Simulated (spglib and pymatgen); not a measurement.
**La2H5: a form to analyse**

```yaml
crystal:
  lattice:
    - [-2.78741, 2.78741, 5.67317]
    - [2.78741, -2.78741, 5.67317]
    - [2.78741, 2.78741, -5.67317]
  atoms:
    - { symbol: La, position: [0.24850, 0.74850, 0.50000] }
    - { symbol: La, position: [0.49850, 0.49850, 0.00000] }
    - { symbol: La, position: [0.74051, 0.24051, 0.50000] }
    - { symbol: La, position: [0.99051, 0.99051, 0.00000] }
    - { symbol: H, position: [0.11844, 0.13827, 0.51773] }
    - { symbol: H, position: [0.88827, 0.87054, 0.51983] }
    - { symbol: H, position: [0.62054, 0.60071, 0.48227] }
    - { symbol: H, position: [0.35071, 0.36844, 0.48017] }
    - { symbol: H, position: [0.11844, 0.60071, 0.98017] }
    - { symbol: H, position: [0.88827, 0.36844, 0.01773] }
    - { symbol: H, position: [0.62054, 0.13827, 0.01983] }
    - { symbol: H, position: [0.35071, 0.87054, 0.98227] }
    - { symbol: H, position: [0.48901, 0.98901, 0.50000] }
    - { symbol: H, position: [0.73901, 0.73901, 0.00000] }
```

Q: Write the same structure as an XYZ file.

A: 
```xyz
14
Lattice="-2.7874 2.7874 5.6732 2.7874 -2.7874 5.6732 2.7874 2.7874 -5.6732" Properties=species:S:1:pos:R:3 pbc="T T T"
La     2.7874     0.0000     2.8196
La     0.0000     0.0000     5.6562
La     0.0000     2.7874     2.7289
La     0.0000     0.0000    11.2387
H      1.4984     1.3879    -1.4808
H      1.3996     1.4984     7.0289
H      1.2890     1.3996     4.1924
H      1.3879     1.2890     1.3558
H      4.0764     1.3879    -1.4808
H     -1.3996     1.4984     7.0289
H     -1.2890     1.3996     4.1924
H      4.1870     1.2890     1.3558
H      2.7874     0.0000     5.5485
H      0.0000     0.0000     8.3851
```

Coordinates from mp-1103947 of the Materials Project (computed, not measured). (spglib and pymatgen; tolerance 0.01 Å.)
